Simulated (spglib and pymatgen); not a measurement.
Film: Y3Zn11, Immm (No. 71), a = 4.3310 Å, b = 8.8104 Å, c = 12.8163 Å, α = β = γ = 90.00°.

Substrate: MgO, Fm-3m (No. 225), a = b = c = 4.1940 Å, α = β = γ = 90.00°; face (110).

Problem. Find a small coincidence cell for low-index faces of Y3Zn11 on MgO (110), and its misfit.

Solution. This is not unique; one that fits is lattice matching after Zur and McGill, cells up to 250 Å², about 3 % in length and 1 % in angle, strain as put on the film; geometry alone, chemistry at the interface ignored.

| film face | film meshes | substrate meshes | area (Å²) | side 1 (Å) | side 2 (Å) | angle (°) | strain 1 (%) | strain 2 (%) |
|---|---|---|---|---|---|---|---|---|
| (100) | 1 | 9 | 111.9 | 8.90 | 12.58 | 90.0 | +1.0 | -1.8 |
| (010) | 2 | 9 | 111.9 | 8.90 | 12.58 | 90.0 | +2.7 | -1.8 |
| (001) | 6 | 18 | 223.9 | 12.93 | 17.79 | 76.7 | -0.5 | -1.9 |
| (110) | none | – | – | – | – | – | – | – |

MgO: Coordinates from mp-1265 of the Materials Project (computed, not measured).

Structure: Materials Project mp-1103536, relaxed with DFT. Worked out with spglib and pymatgen to 0.01 Å.
